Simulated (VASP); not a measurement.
# RbAu5: molecular dynamics

How do the atoms of RbAu5 move at these temperatures? The start is a cell from a database of measured crystal structures.

Main program and level: VASP 6.6.1; PBEsol; plane waves and PAW (Au, Rb_pv), in the first sound run; inputs show where later runs differ.

**1. The structure**

Symmetry: P6/mmm, No. 191, hexagonal system. Conventional cell: a = 5.760 Å, b = 5.760 Å, c = 4.448 Å, α = 90.00°, β = 90.00°, γ = 120.00°. Nearest to Au lie 8 Au at 2.78 to 2.88 Å and 4 Rb at 3.64 Å. Nearest to Au lie 9 Au at 2.78 to 3.33 Å and 3 Rb at 3.33 Å. Nearest to Rb lie 18 Au at 3.33 to 3.64 Å. Farther neighbours are not listed.

Coordinates:

```
Au Rb
1.0
     5.76000    0.00000    0.00000
    -2.88000    4.98831    0.00000
     0.00000    0.00000    4.44800
Au Rb
5 1
Direct
  0.00000 0.50000 0.50000
  0.50000 0.50000 0.50000
  0.50000 0.00000 0.50000
  0.66667 0.33333 0.00000
  0.33333 0.66667 0.00000
  0.00000 0.00000 0.00000
```

**2. Relax the host**

First cell and atoms are relaxed at a raised cutoff, so that later runs start from this functional's own cell.

File INCAR:

```
SYSTEM = RbAu5
PREC = Accurate
ENCUT = 350
EDIFF = 1E-06
NELM = 120
ISMEAR = 0
SIGMA = 0.1
LREAL = .FALSE.
ALGO = Normal
GGA = PS
NBANDS = 38
LORBIT = 11
LWAVE = .FALSE.
LCHARG = .FALSE.
KPAR = 4
IBRION = 2
NSW = 40
ISIF = 3
EDIFFG = -0.02
POTIM = 0.4
```

File POSCAR:

```
RbAu5
1.0
    5.7600000000      0.0000000000      0.0000000000
   -2.8800000000      4.9883063258      0.0000000000
    0.0000000000      0.0000000000      4.4480000000
Au Rb
5 1
Direct
    0.0000000000      0.5000000000      0.5000000000
    0.5000000000      0.5000000000      0.5000000000
    0.5000000000      0.0000000000      0.5000000000
    0.6666666667      0.3333333333      0.0000000000
    0.3333333333      0.6666666667      0.0000000000
    0.0000000000      0.0000000000      0.0000000000
```

File KPOINTS:

```
Automatic mesh
0
Gamma
4 4 4
0 0 0
```

PAW data sets: Au and Rb_pv (PBE family, release 64).

Started as:

```
> mpirun -np 4 vasp_std
```

What it wrote:

```text
[banner, memory and clock lines left out]
running    4 mpi-ranks, on    1 nodes
 distrk:  each k-point on    1 cores,    4 groups
 distr:  one band on    1 cores,    1 groups

 POSCAR found type information on POSCAR AuRb
 POSCAR found :  2 types and       6 ions
|                                                                             |
|               ----> ADVICE to this user running VASP <----                  |
|                                                                             |
|     You enforced a specific xc type in the INCAR file but a different       |
|     [... a line on the potential file left out ...]
|     I HOPE YOU KNOW WHAT YOU ARE DOING!                                     |
|                                                                             |

 LDA part: xc-table for (Slater+PW92), standard interpolation
 POSCAR, INCAR and KPOINTS ok, starting setup
 FFT: planning ... GRIDC
 FFT: planning ... GRID_SOFT
 FFT: planning ... GRID
 WAVECAR not read
 entering main loop
       N       E                     dE             d eps       ncg     rms          rms(c)
DAV:   1     0.312383599390E+03    0.31238E+03   -0.24025E+04   912   0.113E+03
DAV:   2    -0.127900831678E+02   -0.32517E+03   -0.31030E+03  1054   0.276E+02
DAV:   3    -0.235056122409E+02   -0.10716E+02   -0.10552E+02  1046   0.474E+01
DAV:   4    -0.236145368317E+02   -0.10892E+00   -0.10886E+00   986   0.500E+00
DAV:   5    -0.236162129664E+02   -0.16761E-02   -0.16752E-02  1054   0.619E-01    0.188E+01
DAV:   6    -0.215687508419E+02    0.20475E+01   -0.69954E+00   978   0.158E+01    0.113E+01
DAV:   7    -0.214964001419E+02    0.72351E-01   -0.25645E-01   966   0.369E+00    0.591E+00
DAV:   8    -0.214746011112E+02    0.21799E-01   -0.35478E-02   984   0.199E+00    0.856E-01
DAV:   9    -0.214729543529E+02    0.16468E-02   -0.52953E-03   986   0.808E-01    0.112E-01
DAV:  10    -0.214730245606E+02   -0.70208E-04   -0.64335E-04   986   0.168E-01    0.492E-02
DAV:  11    -0.214730186339E+02    0.59267E-05   -0.12760E-04   978   0.120E-01    0.172E-02
DAV:  12    -0.214730230176E+02   -0.43837E-05   -0.11022E-05   948   0.316E-02    0.509E-03
DAV:  13    -0.214730229010E+02    0.11665E-06   -0.11168E-06   630   0.114E-02
   1 F= -.21473023E+02 E0= -.21468988E+02  d E =-.214730E+02
 curvature:   0.00 expect dE= 0.000E+00 dE for cont linesearch  0.000E+00
 trial: gam= 0.00000 g(F)=  0.262E-47 g(S)=  0.313E-02 ort = 0.000E+00 (trialstep = 0.100E+01)
 search vector abs. value=  0.313E-02
 bond charge predicted
       N       E                     dE             d eps       ncg     rms          rms(c)
DAV:   1    -0.215178142524E+02   -0.44791E-01   -0.76858E-01   948   0.562E+00    0.132E+00
DAV:   2    -0.214748163245E+02    0.42998E-01   -0.13174E-01   936   0.220E+00    0.483E-01
DAV:   3    -0.214737280836E+02    0.10882E-02   -0.50408E-03   948   0.417E-01    0.351E-01
DAV:   4    -0.214736019988E+02    0.12608E-03   -0.58247E-04   942   0.151E-01    0.102E-01
DAV:   5    -0.214736040359E+02   -0.20370E-05   -0.76929E-05  1000   0.735E-02    0.264E-02
DAV:   6    -0.214736070249E+02   -0.29890E-05   -0.11711E-05   942   0.196E-02    0.561E-03
DAV:   7    -0.214736072970E+02   -0.27210E-06   -0.13502E-06   510   0.693E-03
   2 F= -.21473607E+02 E0= -.21469630E+02  d E =-.584396E-03
 trial-energy change:   -0.000584  1 .order   -0.000554   -0.003133    0.002025
 step:   0.6157(harm=  0.6075)  dis= 0.00000  next Energy=   -21.473995 (dE=-0.972E-03)
 bond charge predicted
       N       E                     dE             d eps       ncg     rms          rms(c)
DAV:   1    -0.214805179206E+02   -0.69109E-02   -0.11356E-01   948   0.217E+00    0.511E-01
DAV:   2    -0.214742028816E+02    0.63150E-02   -0.19129E-02   948   0.839E-01    0.193E-01
DAV:   3    -0.214740331364E+02    0.16975E-03   -0.75913E-04   942   0.159E-01    0.142E-01
DAV:   4    -0.214740034254E+02    0.29711E-04   -0.88320E-05   948   0.557E-02    0.370E-02
DAV:   5    -0.214739999917E+02    0.34337E-05   -0.10759E-05   986   0.269E-02    0.981E-03
DAV:   6    -0.214739994335E+02    0.55820E-06   -0.15207E-06   554   0.749E-03
   3 F= -.21473999E+02 E0= -.21470004E+02  d E =-.976533E-03
 curvature:  -0.30 expect dE=-0.135E-04 dE for cont linesearch -0.260E-06
 trial: gam=-0.00233 g(F)=  0.128E-48 g(S)=  0.445E-04 ort = 0.518E-04 (trialstep = 0.923E+00)
 search vector abs. value=  0.443E-04
 reached required accuracy - stopping structural energy minimisation
```

Elapsed: 39 s, on 4 MPI ranks of AMD EPYC 7R43, shared host; peak memory 0.7 GiB; 2.4 min of CPU time.

Lines that name or quote the potential files are left out of all logs, and their timing lines are given in words.

OUTCAR, selected parts (step 2):

```text
ion  position               nearest neighbor table
   1  0.000  0.500  0.500-   4 2.78   5 2.78   4 2.78   5 2.78   2 2.88   2 2.88   3 2.88   3 2.88
                             6 3.64   6 3.64   6 3.64   6 3.64
   2  0.500  0.500  0.500-   4 2.78   5 2.78   4 2.78   5 2.78   1 2.88   1 2.88   3 2.88   3 2.88
                             6 3.64   6 3.64   6 3.64   6 3.64
   3  0.500  0.000  0.500-   4 2.78   5 2.78   4 2.78   5 2.78   1 2.88   2 2.88   2 2.88   1 2.88
                             6 3.64   6 3.64   6 3.64   6 3.64
   4  0.667  0.333  0.000-   1 2.78   1 2.78   3 2.78   3 2.78   2 2.78   2 2.78   6 3.33   5 3.33
                             5 3.33   6 3.33   6 3.33   5 3.33
   5  0.333  0.667  0.000-   1 2.78   1 2.78   3 2.78   3 2.78   2 2.78   2 2.78   6 3.33   4 3.33
                             4 3.33   6 3.33   6 3.33   4 3.33
   6  0.000  0.000  0.000-   4 3.33   5 3.33   4 3.33   5 3.33   4 3.33   5 3.33   3 3.64   3 3.64
                             3 3.64   3 3.64   1 3.64   1 3.64   1 3.64   1 3.64   2 3.64   2 3.64

  LATTYP: Found a hexagonal cell.
 ALAT       =     5.7600000000
 C/A-ratio  =     0.7722222222

 Subroutine GETGRP returns: Found 24 space group operations
 (whereof 24 operations were pure point group operations)

The static configuration has the point symmetry D_6h.

 Found     12 irreducible k-points:

   k-points           NKPTS =     12   k-points in BZ     NKDIM =     12   number of bands    NBANDS=     38

   dimension x,y,z NGX =    36 NGY =   36 NGZ =   28
   dimension x,y,z NGXF=    72 NGYF=   72 NGZF=   56

   ENCUT  =  350.0 eV  25.72 Ry    5.07 a.u.   8.79  8.79  6.79*2*pi/ulx,y,z

   NELECT =      62.0000    total number of electrons

 k-points in reciprocal lattice and weights: Automatic mesh
   0.00000000  0.00000000  0.00000000       0.016
   0.25000000  0.00000000  0.00000000       0.094
   0.50000000  0.00000000  0.00000000       0.047
   0.25000000  0.25000000  0.00000000       0.094
   0.00000000  0.00000000  0.25000000       0.031
   0.25000000  0.00000000  0.25000000       0.188
   0.50000000  0.00000000  0.25000000       0.094
   0.25000000  0.25000000  0.25000000       0.188
   0.00000000  0.00000000  0.50000000       0.016
   0.25000000  0.00000000  0.50000000       0.094
   0.50000000  0.00000000  0.50000000       0.047
   0.25000000  0.25000000  0.50000000       0.094

 average (electrostatic) potential at core
       1 -67.9434       2 -67.9434       3 -67.9434       4 -67.7707       5 -67.7707
       6  -8.3840

 E-fermi :   5.7526

 k-point     1 :       0.0000    0.0000    0.0000
  band No.  band energies     occupation
    ...
     26       2.8288      2.00000
     27       3.6368      2.00000
     28       4.0177      2.00000
     29       4.0177      2.00000
     30       4.4168      2.00000
     31       6.5067      0.00000
     32       6.5067      0.00000
     33       6.6384      0.00000
     34       7.6585      0.00000
     35       7.6585      0.00000
    ...

 k-point     2 :       0.2500    0.0000    0.0000
  band No.  band energies     occupation
    ...
     26       2.7586      2.00000
     27       2.9713      2.00000
     28       3.2961      2.00000
     29       3.4549      2.00000
     30       4.0085      2.00000
     31       5.8981      0.03956
     32       6.1233      0.00000
     33       7.5338      0.00000
     34       8.6015      0.00000
     35       9.0229      0.00000
    ...

 k-point     3 :       0.5000    0.0000    0.0000
  band No.  band energies     occupation
    ...
     28       2.6890      2.00000
     29       2.7325      2.00000
     30       3.9992      2.00000
     31       5.6150      1.94830
     32       5.7108      1.44508
     33       8.5233      0.00000
     34       9.9152      0.00000
     35      10.0064      0.00000
     36      10.1282      0.00000
     37      10.7046      0.00000
    ...

  Total       -0.0437730     -0.0437730      0.0555995      0.0000000      0.0000000      0.0000000
  in kB       -0.5513787     -0.5513787      0.7003487      0.0000000      0.0000000      0.0000000
  external PRESSURE =      -0.1341363 kB  Pullay stress =       0.0000000 kB

  energy-cutoff  :      350.00
  volume of cell :      127.19
      direct lattice vectors                 reciprocal lattice vectors
     5.751387470  0.000000000  0.000000000     0.173871089  0.100384520 -0.000000000
    -2.875693735  4.980847656 -0.000000000    -0.000000000  0.200769040 -0.000000000
     0.000000000  0.000000000  4.440080629    -0.000000000  0.000000000  0.225221135

 POSITION                                       TOTAL-FORCE (eV/Angst)
 -----------------------------------------------------------------------------------
     -1.43785      2.49042      2.22004         0.000000     -0.000000     -0.000000
      1.43785      2.49042      2.22004         0.000000     -0.000000     -0.000000
      0.00000      4.98085      2.22004         0.000000      0.000000     -0.000000
      2.87569      1.66028     -0.00000        -0.000000     -0.000000      0.000000
     -0.00000      3.32057     -0.00000         0.000000      0.000000     -0.000000
     -2.87569      4.98085     -0.00000         0.000000     -0.000000     -0.000000
 -----------------------------------------------------------------------------------
    total drift:                                0.000000      0.000000      0.000000

  FREE ENERGIE OF THE ION-ELECTRON SYSTEM (eV)
  ---------------------------------------------------
  free  energy   TOTEN  =       -21.4739994335 eV

  energy  without entropy=      -21.4660081461  energy(sigma->0) =      -21.47000379

 reached required accuracy - stopping structural energy minimisation

 total charge
# of ion       s       p       d       tot
------------------------------------------
    1        0.597   0.335   8.719   9.651
    2        0.597   0.335   8.719   9.651
    3        0.597   0.335   8.719   9.651
    4        0.624   0.310   8.744   9.678
    5        0.624   0.310   8.744   9.678
    6        0.135   6.122   0.144   6.401
--------------------------------------------------
tot          3.173   7.745  43.790  54.709

[... 3 further parts left out ...]
```

The k-mesh is coarse for a metal. The PAW data sets were made with PBE, which is usual practice but a small mismatch for other functionals. The run keeps the 24 symmetry operations of its start, so it cannot find a distortion of lower symmetry.

Step by step:

```
step  energy less that of the first step (eV)  largest force (eV/Å)  pressure (GPa)  volume (Å³)
   1                                   0.0000                0.0000           -0.50       127.80
   2                                  -0.0006                0.0000            0.32       126.82
   3                                  -0.0010                0.0000           -0.01       127.19
```

| conventional cell, symmetrised | before | after | change |
| --- | --- | --- | --- |
| a (Å) | 5.760 | 5.751 | -0.1 % |
| b (Å) | 5.760 | 5.751 | -0.1 % |
| c (Å) | 4.448 | 4.440 | -0.2 % |
| volume (Å³/atom) | 21.30 | 21.20 | -0.5 % |

Final coordinates:

```xyz
6
Lattice="5.7514 0.0000 0.0000 -2.8757 4.9808 0.0000 0.0000 0.0000 4.4401" Properties=species:S:1:pos:R:3 pbc="T T T"
Au   -1.4378    2.4904    2.2200
Au    1.4378    2.4904    2.2200
Au    2.8757    0.0000    2.2200
Au    2.8757    1.6603    0.0000
Au    0.0000    3.3206    0.0000
Rb    0.0000    0.0000    0.0000
```

This step gave:

* electronic cycles: 26
* electrons: 62
* free energy (TOTEN): -21.47 eV
* energy at zero smearing: -21.47 eV
* Fermi energy: 5.753 eV
* labelled metallic, from the levels on this mesh: yes

The run ended after 3 ionic steps, 0.001 eV below its first step, once forces and stress met EDIFFG = -0.02.

(Continued in part 2 of 3.)

[Lines on the potential files, build, host, timing and source positions are cut from VASP's logs without a mark.]

[Logs are printed without paths, hosts, clocks, repeated set-up lines and the standing remarks that a program may print on its own settings, such as how far it seeks lower states.]

[Hosts, paths, dates, database ids (printed as entryN), source tags and the programs' standing remarks are cut or masked in the printed files.]

[Runs that stopped without an error message from VASP are left out.]
